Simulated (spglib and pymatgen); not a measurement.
## NaCu₂O₃ in Pmmn

Space group Pmmn, origin choice 1 (No. 59); a = 3.7925 Å, b = 10.0825 Å, c = 3.9157 Å, α = 90.00°, β = 90.00°, γ = 90.00°

```
atom  site  symmetry       x       y       z
----  ----  --------  ------  ------  ------
Na      2a       mm2  0.0000  0.0000  0.6957
Cu      4e       m..  0.5000  0.1586  0.1566
O       4e       m..  0.0000  0.1800  0.0905
O       2b       mm2  0.5000  0.0000  0.3922
```

Decompose the zone-centre vibrations into irreducible representations and say which are IR or Raman active.

Point group mmm, 12 atoms in the primitive cell, 36 modes. Γ = 6Ag + 2B1g + 4B2g + 6B3g + 2Au + 6B1u + 6B2u + 4B3u. Acoustic: B1u + B2u + B3u. IR active: 5B1u + 5B2u + 3B3u. Raman active: 6Ag + 2B1g + 4B2g + 6B3g. Silent: 2Au. (Labels as in phonopy's character tables, standard setting.)

Structure: Materials Project mp-1101698, relaxed with DFT. (spglib and pymatgen; tolerance 0.01 Å.)
